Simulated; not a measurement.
C2HO, SMILES `C#C[O+]` (lower triplet) (charge 1, multiplicity 3). This triplet lies 1.10 eV below the relaxed singlet at the level B3LYP/cc-pVTZ // B3LYP-D3(BJ)/def2-TZVP.

Cartesian coordinates (Å):
```xyz
4

C     -0.6656    -0.0320    -0.0711
C      0.6358     0.0288     0.0695
O      1.7683     0.0823     0.1924
H     -1.7385    -0.0791    -0.1908
```
Charge +1, spin multiplicity 3.

Task: Give the natural occupations of the active orbitals, the CASSCF energy and the corrected energy for frozen-core fic-MRCISD+Q@CASSCF(12e,12o)/cc-pVTZ // B3LYP-D3(BJ)/def2-TZVP.

Result: 
- natural occupations = 1.98, 1.98, 1.97, 1.94, 1.94, 1.00, 1.00, 0.05, 0.05, 0.03, 0.02, 0.01
- CASSCF energy = -151.0053 Ha
- corrected energy = -151.3180 Ha
- weight of the reference = 0.936
